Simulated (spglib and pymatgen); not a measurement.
**Sr₃Ga₄O₉ in P-1**

Space group P-1 (No. 2); a = 6.765 Å, b = 8.049 Å, c = 9.739 Å, α = 85.14°, β = 72.61°, γ = 74.33°

```
atom  site  symmetry       x       y       z
----  ----  --------  ------  ------  ------
Sr      2i         1  0.1860  0.5681  0.6769
Sr      2i         1  0.3124  0.2154  0.9606
Sr      2i         1  0.0588  0.0517  0.6883
Ga      2i         1  0.7489  0.2500  0.0568
Ga      2i         1  0.3348  0.5521  0.2333
Ga      2i         1  0.3901  0.1707  0.3001
Ga      2i         1  0.5608  0.1947  0.5807
O       2i         1  0.5892  0.1995  0.3852
O       2i         1  0.2156  0.7416  0.1384
O       2i         1  0.5630  0.1023  0.1146
O       2i         1  0.3017  0.6357  0.4125
O       2i         1  0.2421  0.0155  0.3989
O       2i         1  0.2914  0.2420  0.7027
O       2i         1  0.9803  0.1834  0.1249
O       2i         1  0.6226  0.4781  0.1287
O       2i         1  0.2053  0.3737  0.2628
```

Generate every atomic position in the conventional cell.

32 atoms, in fractional coordinates:

```
atom       x       y       z
----  ------  ------  ------
Sr    0.1860  0.5681  0.6769
Sr    0.8140  0.4319  0.3231
Sr    0.3124  0.2154  0.9606
Sr    0.6876  0.7846  0.0394
Sr    0.0588  0.0517  0.6883
Sr    0.9412  0.9483  0.3117
Ga    0.2511  0.7500  0.9432
Ga    0.7489  0.2500  0.0568
Ga    0.3348  0.5521  0.2333
Ga    0.6652  0.4479  0.7667
Ga    0.3901  0.1707  0.3001
Ga    0.6099  0.8293  0.6999
Ga    0.4392  0.8053  0.4193
Ga    0.5608  0.1947  0.5807
O     0.4108  0.8005  0.6148
O     0.5892  0.1995  0.3852
O     0.2156  0.7416  0.1384
O     0.7844  0.2584  0.8616
O     0.4370  0.8977  0.8854
O     0.5630  0.1023  0.1146
O     0.3017  0.6357  0.4125
O     0.6983  0.3643  0.5875
O     0.2421  0.0155  0.3989
O     0.7579  0.9845  0.6011
O     0.2914  0.2420  0.7027
O     0.7086  0.7580  0.2973
O     0.0197  0.8166  0.8750
O     0.9803  0.1834  0.1250
O     0.3774  0.5219  0.8713
O     0.6226  0.4781  0.1287
O     0.2053  0.3737  0.2628
O     0.7947  0.6263  0.7372
```

Structure: Materials Project mp-30158, relaxed with DFT. (spglib and pymatgen; tolerance 0.01 Å.)
